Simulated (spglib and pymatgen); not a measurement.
Film: YCu5, P6/mmm (No. 191), a = b = 5.0027 Å, c = 4.0335 Å, α = β = 90.00°, γ = 120.00°.

Substrate: Cu, Fm-3m (No. 225), a = b = c = 3.5774 Å, α = β = γ = 90.00°; face (111).

### Question
Find a small coincidence cell for low-index faces of YCu5 on Cu (111), and its misfit.

### Answer
One answer among several that fit: lattice matching after Zur and McGill, cells up to 250 Å², about 3 % in length and 1 % in angle, strain as put on the film; geometry alone, chemistry at the interface ignored.

```json
[
 {"film face": "(001)", "film meshes": "1", "substrate meshes": "4", "area (Å²)": "22.2", "side 1 (Å)": "5.06", "side 2 (Å)": "5.06", "angle (°)": "60.0", "strain 1 (%)": "+1.1", "strain 2 (%)": "+1.1"},
 {"film face": "(100)", "film meshes": "10", "substrate meshes": "36", "area (Å²)": "199.5", "side 1 (Å)": "5.06", "side 2 (Å)": "39.43", "angle (°)": "90.0", "strain 1 (%)": "+1.1", "strain 2 (%)": "-2.2"},
 {"film face": "(110)", "film meshes": "5", "substrate meshes": "32", "area (Å²)": "177.3", "side 1 (Å)": "8.76", "side 2 (Å)": "20.24", "angle (°)": "90.0", "strain 1 (%)": "+1.1", "strain 2 (%)": "+0.3"},
 {"film face": "(101)", "film meshes": "3", "substrate meshes": "16", "area (Å²)": "88.7", "side 1 (Å)": "5.06", "side 2 (Å)": "17.71", "angle (°)": "81.8", "strain 1 (%)": "+1.1", "strain 2 (%)": "-1.3"}
]
```

Cu: Coordinates from mp-30 of the Materials Project (computed, not measured).

The structure is the DFT-relaxed one (GGA, GGA+U or r2SCAN) of Materials Project entry mp-2797. Analysis: spglib and pymatgen, 0.01 Å.
